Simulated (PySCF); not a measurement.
Job for PySCF: R-HF/3-21G on AlF, a point of a bond scan (R = 1.839 Å).

```python
from pyscf import gto, scf, dft, mp
from pyscf.data.elements import chemcore

mol = gto.M(
    atom='''
    Al   -0.00000000   -0.00000000   -0.68383978
    F     0.00000000    0.00000000    1.15492939
    ''',
    basis='3-21g',
    charge=0, spin=0, verbose=3, max_memory=1800)
mf = scf.RHF(mol)
mf.conv_tol = 1e-8
mf.max_cycle = 100
mf.kernel()
if not mf.converged:
    mf = mf.newton().run(mf.mo_coeff, mf.mo_occ)
```

Program output:

```
converged SCF energy = -339.545508335812
```

Self-consistency was reached.

Cost: about 0.04 core-seconds (a rough figure).
